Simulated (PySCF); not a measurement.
Gas-phase reaction: BCl3 + 6 H + 2 B → 3 BH2Cl

Computed with PySCF and rigid-rotor harmonic-oscillator thermochemistry at 1 bar. † marks an energy on the PBE0/def2-TZVP geometry and frequencies; other levels use their own. MP2 and CCSD(T) freeze the core. 6-31G* has spherical d functions here. Open shells (unrestricted): H (multiplicity 2), B (multiplicity 2); the rest are closed-shell singlets. Spin-orbit splitting is ignored; it lowers the true energy and changes the entropy of B. B3LYP is the form with VWN-RPA correlation. BH2Cl: computed as isolated molecules; such fragments, hydroxides, amides, oligomers or adducts are transient or little studied in the gas. MP2 isn't extrapolated to the basis-set limit. CCSD(T) isn't extrapolated to the basis-set limit.

```
level                ΔH°(298 K), kJ
-------------------  --------------
B3LYP/def2-TZVP†              -2316
BLYP/def2-TZVP†               -2283
CCSD(T)/def2-TZVPP†           -2245
HF/6-31G*                       [?]
HF/def2-TZVP†                   [?]
MP2/def2-SVP†                 -2171
PBE0/def2-SVP†                  [?]
PBE0/def2-TZVP                  [?]
ωB97M-V/def2-TZVP†            -2293
```

Some entries are withheld; supply them.


- HF/6-31G*, ΔH°(298 K), kJ: -1885
- HF/def2-TZVP†, ΔH°(298 K), kJ: -1866
- PBE0/def2-SVP†, ΔH°(298 K), kJ: -2263
- PBE0/def2-TZVP, ΔH°(298 K), kJ: -2265
